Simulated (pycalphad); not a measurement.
Source of the numbers: pycalphad with the COST 507 light-alloy database (1999); pressure 1 atm. No gas phase is included, though pure Ti would boil below 3577 °C. The database dates from 1999; later assessments differ in places, in temperatures and in the compounds included. Diffusion is slow at the low end, where real alloys seldom reach equilibrium.

Q: How does the equilibrium phase assembly of W-0.2993Ti (wt.%) change on cooling from 3577 °C to 277 °C?

A: 
```csv
T (°C),phases above,phases below
3404.0,liquid,bcc + liquid
3356.3,bcc + liquid,bcc
```
Changes were sought between steps of 75 K, so a narrower field can be missed.
